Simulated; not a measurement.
**Al3Au (Al on 75 % of the Au sites, one arrangement): core-level shifts**

Aim: core-level shifts of both metals in Al3Au (Al on 75 % of the Au sites, one arrangement), site by site. Spin–orbit coupling is left out of the bands unless a step names it.

Method: DFT, r2SCAN, plane-wave PAW, default files, scalar-relativistic.

### 1. The starting structure

The cell holds 16 atoms: 12 Al and 4 Au. Cell: a = 7.051 Å, b = 7.051 Å, c = 7.051 Å, α = 109.5°, β = 109.5°, γ = 109.5°. It derives from Au and Al. How the cell was made: random alloy; site: Au; solute: Al; fraction 0.75; sites picked by the rule 'random', which a small cell need not show; lattice typed at the start.

### 2. Relaxing the atoms

Atoms near a foreign or missing neighbour move off the ideal sites, so they are relaxed first.

File input.yaml:

```yaml
crystal:
  lattice:
    - [-4.0706665414, 4.0706665414, 4.0706665414]
    - [4.0706665414, -4.0706665414, 4.0706665414]
    - [4.0706665414, 4.0706665414, -4.0706665414]
  atoms:
    - { symbol: Al, position: [0.0, 0.25, 0.75] }
    - { symbol: Al, position: [0.0, 0.5, 0.5] }
    - { symbol: Al, position: [0.0, 0.75, 0.25] }
    - { symbol: Al, position: [0.25, 0.0, 0.75] }
    - { symbol: Au, position: [0.0, 0.0, 0.0] }
    - { symbol: Al, position: [0.25, 0.25, 0.5] }
    - { symbol: Al, position: [0.25, 0.5, 0.25] }
    - { symbol: Al, position: [0.5, 0.75, 0.75] }
    - { symbol: Au, position: [0.25, 0.75, 0.0] }
    - { symbol: Al, position: [0.5, 0.0, 0.5] }
    - { symbol: Au, position: [0.5, 0.25, 0.25] }
    - { symbol: Al, position: [0.75, 0.5, 0.75] }
    - { symbol: Al, position: [0.5, 0.5, 0.0] }
    - { symbol: Au, position: [0.75, 0.75, 0.5] }
    - { symbol: Al, position: [0.75, 0.0, 0.25] }
    - { symbol: Al, position: [0.75, 0.25, 0.0] }
kpoints:
  mp_grid: { grid: [4, 4, 4] }
scf:
  occupations: { method: fermi_dirac, width: 0.08 }
  n_extra_bands: 16
hamiltonian:
  xc: r2scan
  pseudopotentials: { kind: paw }
output:
  forces: true
relax:
  f_tol: 0.04
  max_steps: 35
```

Launch:

```sh
$ dft run input.yaml --threads 4 --pin off --max-ram 14336MiB --backend cpu --events-out ev --progress --plain --runs-dir out
```

Numbers of over 12 decimals in the logs are rounded to 6 here.

What it wrote:

```text
scf.n_extra_bands = 16 over 56 filled bands (N_el = 112.0): the run solves 72 bands
Engine: dft, x86_64-unknown-linux-gnu
Pseudopotentials: kind: paw
Pseudopotential: Al, paw, valence charge 3, recommended cutoff 500 eV (meta_gga), Al.paw
Pseudopotential: Au, paw, valence charge 19, recommended cutoff 500 eV (meta_gga), Au.paw
Functional definition: r2SCAN
  parameter k0 = 0.174
  parameter k1 = 0.065
  parameter a1 = 4.9479
  exchange = r2scan_x(k0 = k0, k1 = k1, a1 = a1)
  correlation = r2scan_c
Crystal: 16 atoms, lattice volume = 269.809 Å³
Basis set: ecut = 500 eV, 6819 PW (Γ), exchange–correlation on 216×216×216 points (64 copies of the dense FFT grid, shifted against one another)
Bands: 72, of which v1, the nominal top of the filled ones, is band 56 counted from 1 (55 counted from 0)
Symmetry: 1 space group operations
Space group: P1 (ITA 1), of the structure as read, at distance tolerance 6.5e-5 Å
k-points: 36 of 64 (time reversal used)
Non-local potential: Al, projectors of the file, l = 0: 2, l = 1: 2, l = 2: 1
Non-local potential: Au, projectors of the file, l = 0: 3, l = 1: 2, l = 2: 2, l = 3: 1
PAW form: soft (Blöchl's): semilocal exchange-correlation on the pseudo side does not see the compensation charge
PAW frozen core: Al, regenerated for the run's functional (the file was generated under x = pbe(κ = 0.804, μ = 0.219515), c = pbe(β = 0.066725))
PAW frozen core: Au, regenerated for the run's functional (the file was generated under x = pbe(κ = 0.804, μ = 0.219515), c = pbe(β = 0.066725))
PAW one-centre angular grid: Al, 302 points (default); XC on 160 Gauss nodes
PAW one-centre angular grid: Au, 590 points (default); XC on 160 Gauss nodes
Initial density: superposition of atomic densities (neutral atoms: chi_scale 0, normalization atom), corrected by the library's trained network
Initial wavefunctions: pseudopotential atomic-orbital guess
Functional: x = r2scan, c = r2scan; τ floored in thin density (d = 2e-4 eV/Å³)
SCF iter   1: F=—  HF=-59140.334349 eV  |F-HF|=—  |Δ(HF+E_count)|=         —  Δρ=1.03e-2  dr2=5.86e-1  dr2_τ=9.56e-2  ethr=1.77e-3  ⟨swp⟩=6.8  Hψ=10908  notcnv=0  defer=62
preconditioner: auto → Kerker (q_TF=auto, 2.356 Å⁻¹)  [metal: Δε(μ)=0.026 eV  Ē_g=7.931 eV  σ=0.080 eV  W_gap=0.08  n_scr=54 (ndim 8)  ℏωp=20.2 eV  f_vac=0.000  D(μ)=6.26/eV (n_scr^D=42)]
SCF iter   2: F=—  HF=-59140.395372 eV  |F-HF|=—  |Δ(HF+E_count)|=   6.10e-2  Δρ=3.85e-3  dr2=8.72e-2  dr2_τ=1.14e-2  ethr=5.23e-4  ⟨swp⟩=2.6  Hψ=4580  notcnv=0  defer=126
SCF iter   3: F=—  HF=-59140.386343 eV  |F-HF|=—  |Δ(HF+E_count)|=   9.03e-3  Δρ=2.07e-3  dr2=2.00e-2  dr2_τ=3.01e-4  ethr=7.78e-5  ⟨swp⟩=1.1  Hψ=2468  notcnv=0  defer=126
SCF iter   4: F=—  HF=-59140.382416 eV  |F-HF|=—  |Δ(HF+E_count)|=   3.93e-3  Δρ=4.15e-4  dr2=5.31e-4  dr2_τ=1.21e-5  ethr=1.79e-5  ⟨swp⟩=2.9  Hψ=4408  notcnv=0  defer=126
SCF iter   5: F=—  HF=-59140.382348 eV  |F-HF|=—  |Δ(HF+E_count)|=   6.76e-5  Δρ=1.17e-4  dr2=4.18e-5  dr2_τ=3.43e-6  ethr=4.74e-7  ⟨swp⟩=2.1  Hψ=3820  notcnv=0  defer=126
SCF iter   6: F=-59140.382344 eV  HF=-59140.382345 eV  |F-HF|=4.11e-7  |Δ(HF+E_count)|=   3.28e-6  Δρ=2.47e-5  dr2=2.13e-6  dr2_τ=2.64e-7  ethr=3.57e-8  ⟨swp⟩=4.0  Hψ=8054  notcnv=0
SCF 1 converged in 6 iterations: F = -59140.382344 eV  dr2 = 2.13e-6
  greatest PAW one-centre occupation: 1.003 electrons in one spin orbital (limit 2), on the Au atom at site 13 (counted from 0), in its partial waves of l = 0
relax step   1: F+E_penalty+E_count = -59140.38234434 eV  Δ(F+E_penalty+E_count) = +0.000e0 eV  max|allowed force component| = 8.257e-1 eV/Å  Δτ_max = 0.0000 Å  (6 SCF iters, dr2 threshold 4.00e-5 eV, accepted)
Initial density: handed on by an earlier stage of this run
Initial wavefunctions: those handed on with the density
iter 1 solved again at ethr=3.64e-4 eV; its pass at ethr=3.10e-3 eV (dr2=4.07e-1 eV) is discarded
SCF iter   1: F=—  HF=-59138.192151 eV  |F-HF|=—  |Δ(HF+E_count)|=         —  Δρ=1.04e-2  dr2=4.06e-1  dr2_τ=1.54e1  ethr=3.64e-4  ⟨swp⟩=1.1  Hψ=9855  notcnv=0  defer=125
preconditioner: auto → Kerker (q_TF=auto, 2.356 Å⁻¹)  [metal: Δε(μ)=0.007 eV  Ē_g=7.744 eV  σ=0.080 eV  W_gap=0.02  n_scr=54 (ndim 8)  ℏωp=20.2 eV  f_vac=0.000  D(μ)=5.82/eV (n_scr^D=42)]
SCF iter   2: F=—  HF=-59140.782828 eV  |F-HF|=—  |Δ(HF+E_count)|=    2.59e0  Δρ=8.90e-3  dr2=3.50e-1  dr2_τ=7.12e-3  ethr=3.62e-4  ⟨swp⟩=2.9  Hψ=5089  notcnv=0  defer=125
SCF iter   3: F=—  HF=-59140.716393 eV  |F-HF|=—  |Δ(HF+E_count)|=   6.64e-2  Δρ=3.28e-3  dr2=5.81e-2  dr2_τ=4.46e-3  ethr=3.13e-4  ⟨swp⟩=2.6  Hψ=3909  notcnv=0  defer=123
SCF iter   4: F=—  HF=-59140.713341 eV  |F-HF|=—  |Δ(HF+E_count)|=   3.05e-3  Δρ=1.12e-3  dr2=5.58e-3  dr2_τ=3.69e-4  ethr=5.18e-5  ⟨swp⟩=2.1  Hψ=3554  notcnv=0  defer=123
SCF iter   5: F=—  HF=-59140.712390 eV  |F-HF|=—  |Δ(HF+E_count)|=   9.51e-4  Δρ=3.99e-4  dr2=1.41e-3  dr2_τ=3.89e-5  ethr=4.98e-6  ⟨swp⟩=3.0  Hψ=4886  notcnv=0  defer=124
SCF iter   6: F=—  HF=-59140.712307 eV  |F-HF|=—  |Δ(HF+E_count)|=   8.31e-5  Δρ=2.37e-4  dr2=4.19e-4  dr2_τ=8.02e-6  ethr=1.26e-6  ⟨swp⟩=1.2  Hψ=2557  notcnv=0  defer=124
SCF iter   7: F=—  HF=-59140.712245 eV  |F-HF|=—  |Δ(HF+E_count)|=   6.19e-5  Δρ=1.25e-4  dr2=8.75e-5  dr2_τ=1.19e-6  ethr=3.74e-7  ⟨swp⟩=2.5  Hψ=3771  notcnv=0  defer=124
SCF iter   8: F=-59140.712211 eV  HF=-59140.712229 eV  |F-HF|=1.89e-5  |Δ(HF+E_count)|=   1.55e-5  Δρ=6.74e-5  dr2=2.59e-5  dr2_τ=3.48e-7  ethr=3.80e-8  ⟨swp⟩=3.9  Hψ=7137  notcnv=0
SCF 2 converged in 8 iterations: F = -59140.712211 eV  dr2 = 2.59e-5
  greatest PAW one-centre occupation: 1.003 electrons in one spin orbital (limit 2), on the Au atom at site 8 (counted from 0), in its partial waves of l = 0
relax step   2: F+E_penalty+E_count = -59140.71221055 eV  Δ(F+E_penalty+E_count) = -3.299e-1 eV  max|allowed force component| = 3.074e-1 eV/Å  Δτ_max = 0.1953 Å  (8 SCF iters, dr2 threshold 4.26e-5 eV, accepted)
SCF iter   1: F=—  HF=-59138.914386 eV  |F-HF|=—  |Δ(HF+E_count)|=         —  Δρ=7.14e-3  dr2=1.91e-1  dr2_τ=6.77e0  ethr=1.71e-3  ⟨swp⟩=4.0  Hψ=6750  notcnv=0  defer=82
preconditioner: auto → Kerker (q_TF=auto, 2.356 Å⁻¹)  [metal: Δε(μ)=0.009 eV  Ē_g=7.816 eV  σ=0.080 eV  W_gap=0.03  n_scr=54 (ndim 8)  ℏωp=20.2 eV  f_vac=0.000  D(μ)=5.76/eV (n_scr^D=42)]
SCF iter   2: F=—  HF=-59140.802094 eV  |F-HF|=—  |Δ(HF+E_count)|=    1.89e0  Δρ=6.28e-3  dr2=1.60e-1  dr2_τ=3.29e-3  ethr=1.71e-4  ⟨swp⟩=2.6  Hψ=5500  notcnv=0  defer=130
SCF iter   3: F=—  HF=-59140.773120 eV  |F-HF|=—  |Δ(HF+E_count)|=   2.90e-2  Δρ=2.31e-3  dr2=2.76e-2  dr2_τ=2.05e-3  ethr=1.43e-4  ⟨swp⟩=2.7  Hψ=3820  notcnv=0  defer=130
SCF iter   4: F=—  HF=-59140.771764 eV  |F-HF|=—  |Δ(HF+E_count)|=   1.36e-3  Δρ=8.07e-4  dr2=2.64e-3  dr2_τ=1.79e-4  ethr=2.46e-5  ⟨swp⟩=2.1  Hψ=3403  notcnv=0  defer=130
SCF iter   5: F=—  HF=-59140.771328 eV  |F-HF|=—  |Δ(HF+E_count)|=   4.36e-4  Δρ=2.89e-4  dr2=6.49e-4  dr2_τ=1.81e-5  ethr=2.36e-6  ⟨swp⟩=3.0  Hψ=4885  notcnv=0  defer=130
SCF iter   6: F=—  HF=-59140.771309 eV  |F-HF|=—  |Δ(HF+E_count)|=   1.94e-5  Δρ=1.65e-4  dr2=1.68e-4  dr2_τ=2.89e-6  ethr=5.80e-7  ⟨swp⟩=2.0  Hψ=3206  notcnv=0  defer=130
SCF iter   7: F=—  HF=-59140.771285 eV  |F-HF|=—  |Δ(HF+E_count)|=   2.39e-5  Δρ=8.47e-5  dr2=3.26e-5  dr2_τ=5.32e-7  ethr=1.50e-7  ⟨swp⟩=2.5  Hψ=3808  notcnv=0  defer=130
SCF iter   8: F=—  HF=-59140.771280 eV  |F-HF|=—  |Δ(HF+E_count)|=   5.25e-6  Δρ=4.57e-5  dr2=9.45e-6  dr2_τ=1.38e-7  ethr=2.91e-8  ⟨swp⟩=1.1  Hψ=2538  notcnv=0  defer=130
SCF iter   9: F=-59140.771277 eV  HF=-59140.771278 eV  |F-HF|=7.82e-7  |Δ(HF+E_count)|=   1.98e-6  Δρ=1.62e-5  dr2=1.23e-6  dr2_τ=1.68e-8  ethr=5.27e-9  ⟨swp⟩=3.8  Hψ=7045  notcnv=0
SCF 3 converged in 9 iterations: F = -59140.771277 eV  dr2 = 1.23e-6
  greatest PAW one-centre occupation: 1.003 electrons in one spin orbital (limit 2), on the Au atom at site 10 (counted from 0), in its partial waves of l = 0
relax step   3: F+E_penalty+E_count = -59140.77127687 eV  Δ(F+E_penalty+E_count) = -5.907e-2 eV  max|allowed force component| = 8.542e-2 eV/Å  Δτ_max = 0.1195 Å  (9 SCF iters, dr2 threshold 5.91e-6 eV, accepted)
SCF iter   1: F=—  HF=-59140.651328 eV  |F-HF|=—  |Δ(HF+E_count)|=         —  Δρ=1.39e-3  dr2=7.40e-3  dr2_τ=2.68e-1  ethr=9.42e-5  ⟨swp⟩=2.6  Hψ=5189  notcnv=0  defer=134
preconditioner: auto → Kerker (q_TF=auto, 2.356 Å⁻¹)  [metal: Δε(μ)=0.024 eV  Ē_g=7.858 eV  σ=0.080 eV  W_gap=0.07  n_scr=54 (ndim 8)  ℏωp=20.2 eV  f_vac=0.000  D(μ)=5.85/eV (n_scr^D=42)]
SCF iter   2: F=—  HF=-59140.778915 eV  |F-HF|=—  |Δ(HF+E_count)|=   1.28e-1  Δρ=1.26e-3  dr2=5.63e-3  dr2_τ=9.95e-5  ethr=6.60e-6  ⟨swp⟩=2.0  Hψ=5036  notcnv=0  defer=130
SCF iter   3: F=—  HF=-59140.777925 eV  |F-HF|=—  |Δ(HF+E_count)|=   9.90e-4  Δρ=3.94e-4  dr2=6.87e-4  dr2_τ=7.59e-5  ethr=5.03e-6  ⟨swp⟩=2.6  Hψ=3611  notcnv=0  defer=130
SCF iter   4: F=—  HF=-59140.777900 eV  |F-HF|=—  |Δ(HF+E_count)|=   2.51e-5  Δρ=6.21e-5  dr2=1.50e-5  dr2_τ=9.77e-7  ethr=6.13e-7  ⟨swp⟩=2.1  Hψ=3690  notcnv=0  defer=130
SCF iter   5: F=—  HF=-59140.777811 eV  |F-HF|=—  |Δ(HF+E_count)|=   8.83e-5  Δρ=3.18e-5  dr2=3.36e-6  dr2_τ=7.54e-7  ethr=1.34e-8  ⟨swp⟩=2.0  Hψ=4038  notcnv=0  defer=130
SCF iter   6: F=—  HF=-59140.777811 eV  |F-HF|=—  |Δ(HF+E_count)|=   7.02e-8  Δρ=8.84e-6  dr2=3.27e-7  dr2_τ=2.08e-8  ethr=3.00e-9  ⟨swp⟩=2.0  Hψ=4345  notcnv=0  defer=130
SCF iter   7: F=-59140.777811 eV  HF=-59140.777811 eV  |F-HF|=7.33e-9  |Δ(HF+E_count)|=   1.51e-7  Δρ=2.98e-6  dr2=2.61e-8  dr2_τ=3.60e-9  ethr=8.93e-11  ⟨swp⟩=4.0  Hψ=8222  notcnv=0
SCF 4 converged in 7 iterations: F = -59140.777811 eV  dr2 = 2.61e-8
relax step   4: F+E_penalty+E_count = -59140.77781131 eV  Δ(F+E_penalty+E_count) = -6.534e-3 eV  max|allowed force component| = 3.766e-2 eV/Å  Δτ_max = 0.0247 Å  (7 SCF iters, accepted)
iter 1 solved again at ethr=2.32e-11 eV; its pass at ethr=3.10e-3 eV (dr2=2.60e-8 eV) is discarded
SCF iter   1: F=—  HF=-59140.777811 eV  |F-HF|=—  |Δ(HF+E_count)|=         —  Δρ=2.98e-6  dr2=2.61e-8  dr2_τ=3.60e-9  ethr=2.32e-11  ⟨swp⟩=1.0  Hψ=7787  notcnv=0  defer=124
preconditioner: auto → Kerker (q_TF=auto, 2.356 Å⁻¹)  [metal: Δε(μ)=0.015 eV  Ē_g=7.857 eV  σ=0.080 eV  W_gap=0.05  n_scr=54 (ndim 8)  ℏωp=20.2 eV  f_vac=0.000  D(μ)=5.84/eV (n_scr^D=42)]
SCF iter   2: F=-59140.777811 eV  HF=-59140.777811 eV  |F-HF|=5.73e-9  |Δ(HF+E_count)|=   6.74e-9  Δρ=1.83e-6  dr2=1.20e-8  dr2_τ=1.70e-10  ethr=2.32e-11  ⟨swp⟩=3.0  Hψ=6782  notcnv=0
SCF 5 converged in 2 iterations: F = -59140.777811 eV  dr2 = 1.20e-8
SCF converged after 2 iterations
Free energy (F): -59140.777811 eV
Harris-Foulkes:  -59140.777811 eV  (|F-HF|=5.73e-9)
Internal energy: -59140.653546 eV  (E = F + TS)
E sigma→0 (E₀):  -59140.715679 eV
Entropy (-TS):   -0.124266 eV (-7.767 meV/atom)
Fermi energy:    11.266595 eV
--- Per-component energies (eV) ---
  E_band       = -1458.519352
  E_kinetic    = 2689.975282
  E_local      = -13322.440820  (includes V_loc(G=0)·N_el)
  E_nonlocal   = 403.281324
  E_hartree    = 5904.220890
  E_xc         = -1314.496112
  E_vxc        = -1608.594040  (∫ρ·V_xc dr)
  E_paw        = -44593.572802  (= ΣΔE_a)
  E_vpaw       = -1531.209364  (= ΣTr[D̂ρ^β])
  E_aug_tail   = 0.002925  (compensation charges beyond the density's cutoff)
  E_vtau       = 102.023424  (kinetic-family band-sum trace: ∫τ·v_τ [+ j·A + Jᵃ·Aᵃ] dr)
  E_ewald      = -8906.197642
  E_core_change = -1.426591  (= ΣΔE_core)
  E_smearing   = -0.124266  (= −TS)
  E_closure    = 0.000000  (closes the sum)
  Σ components = -59140.777811   (vs F -59140.777811, Δ=0.00e0)
--- Forces (eV/Å), atoms counted from 1 ---
  atom   1  Al    -0.00498685     0.01031030    -0.00811104
  atom   2  Al    -0.00914589     0.00305330    -0.01050962
  atom   3  Al     0.00325094     0.00667280     0.00590311
  atom   4  Al     0.00337059    -0.00136584     0.00629402
  atom   5  Au    -0.01034245     0.00693597    -0.00551343
  atom   6  Al    -0.00768111    -0.00638134     0.00547428
  atom   7  Al     0.01218598    -0.00824430    -0.00181063
  atom   8  Al     0.00393914     0.01054913    -0.00331134
  atom   9  Au     0.00160386    -0.03766526     0.02526450
  atom  10  Al     0.01289859     0.00774622    -0.00600186
  atom  11  Au    -0.00184963     0.00796729    -0.01410847
  atom  12  Al    -0.00147163     0.00846221    -0.00756346
  atom  13  Al    -0.00239555    -0.00215976    -0.01023076
  atom  14  Au     0.00331305     0.00517602     0.01748095
  atom  15  Al     0.01099390    -0.01536895    -0.00760916
  atom  16  Al    -0.01367987     0.00427333     0.01437233
  max |Σ_I F_I| component: 3.89e-5 eV/Å
--- Relaxed structure (4 steps of the walk, 4 accepted, 0 SCFs on fresh bases) ---
  F+E_penalty+E_count = -59140.77781131 eV   max|allowed force component| = 3.766e-2 eV/Å
  atoms:
    - { symbol: Al, position: [-0.00342971, 0.239783, 0.746180] }
    - { symbol: Al, position: [0.00193464, 0.503075, 0.498269] }
    - { symbol: Al, position: [0.010341, 0.752227, 0.249092] }
    - { symbol: Al, position: [0.251543, 9.34767500846978e-5, 0.763027] }
    - { symbol: Au, position: [-0.026707, 0.012998, 0.020623] }
    - { symbol: Al, position: [0.253706, 0.250012, 0.501723] }
    - { symbol: Al, position: [0.252396, 0.496608, 0.254230] }
    - { symbol: Al, position: [0.497687, 0.746615, 0.740437] }
    - { symbol: Au, position: [0.244866, 0.704173, -0.022906] }
    - { symbol: Al, position: [0.494011, 0.00776523, 0.507279] }
    - { symbol: Au, position: [0.524006, 0.256041, 0.261069] }
    - { symbol: Al, position: [0.751672, 0.505007, 0.752691] }
    - { symbol: Al, position: [0.500615, 0.489283, -0.00419064] }
    - { symbol: Au, position: [0.757818, 0.774681, 0.486675] }
    - { symbol: Al, position: [0.742043, 0.00562888, 0.252683] }
    - { symbol: Al, position: [0.747497, 0.256009, -0.00688023] }
```

Wall time 3 min (4 threads of Intel Xeon at 2.50GHz (Skylake/Cascade Lake), shared host); peak memory 1.6 GiB; 11 min of CPU time.

Step by step:

```csv
step,energy less that of the first step (eV),largest force component (eV/Å)
1,0.0000,0.8257
2,-0.3299,0.3074
3,-0.3889,0.0854
4,-0.3955,0.0377
```

The atoms that moved most (Å):

```csv
atom,dx,dy,dz,length
Au5,0.246,-0.078,-0.140,0.293
Au9,-0.259,0.072,-0.114,0.292
Au14,0.014,-0.123,0.187,0.224
Au11,-0.028,0.118,0.077,0.144
Al10,0.086,-0.026,-0.022,0.092
Al4,0.047,0.059,-0.046,0.089
Al15,0.066,-0.044,-0.020,0.082
Al16,0.007,-0.063,0.042,0.076
```

This step gave:

```
free energy             : -59140.7778 eV
energy at zero smearing : -59140.7157 eV
smearing term TS        : 0.1243 eV
Fermi energy            : 11.27 eV
symmetry operations     : 1
```

The relaxation ends 25 meV an atom lower, with a largest force component of 0.038 eV/Å.

(Continued in part 2 of 3.)

[Logs are printed without paths, hosts, clocks, repeated set-up lines and the standing remarks that a program may print on its own settings, such as how far it seeks lower states.]

[Hosts, paths, dates, database ids (printed as entryN), source tags and the programs' standing remarks are cut or masked in the printed files.]

[Maps of the electrostatic potential energy from the program leave out the sawtooth potential of an applied field or a dipole correction, so their vacuum need not be flat; work functions include it.]
